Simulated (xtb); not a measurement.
Al(H)2(iPr) (C3H9Al), SMILES C[CH](C)[AlH2]. All values are semi-empirical tight-binding results from xtb (GFN2-xTB unless named), good for trends rather than for accurate numbers. The structure is a stationary point at GFN2-xTB.

For metal compounds this method's bond lengths and energies can be far off.

Computed properties:
- orbital gap: 4.23 eV
- zero-point energy: 64.2 kcal/mol
- G − E(el) at 298.15 K (modified RRHO): 44.7 kcal/mol
